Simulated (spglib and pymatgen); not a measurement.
Space group I-4m2 (No. 119); a = 3.8193 Å, b = 3.8193 Å, c = 8.8870 Å, α = 90.00°, β = 90.00°, γ = 90.00°

| atom | site | symmetry | x | y | z |
|---|---|---|---|---|---|
| Li | 2d | -4m2 | 0.5000 | 0.0000 | 0.2500 |
| Mg | 2c | -4m2 | 0.0000 | 0.5000 | 0.2500 |
| B | 2b | -4m2 | 0.0000 | 0.0000 | 0.5000 |
| N | 4e | 2mm. | 0.0000 | 0.0000 | 0.3487 |

**Question.** Generate every atomic position in the conventional cell.

**Answer.** 10 atoms, in fractional coordinates:

| atom | x | y | z |
|---|---|---|---|
| Li | 0.0000 | 0.5000 | 0.7500 |
| Li | 0.5000 | 0.0000 | 0.2500 |
| Mg | 0.0000 | 0.5000 | 0.2500 |
| Mg | 0.5000 | 0.0000 | 0.7500 |
| B | 0.0000 | 0.0000 | 0.5000 |
| B | 0.5000 | 0.5000 | 0.0000 |
| N | 0.0000 | 0.0000 | 0.3487 |
| N | 0.0000 | 0.0000 | 0.6513 |
| N | 0.5000 | 0.5000 | 0.1513 |
| N | 0.5000 | 0.5000 | 0.8487 |

Structure: Materials Project mp-1222299, relaxed with DFT. (spglib and pymatgen; tolerance 0.01 Å.)
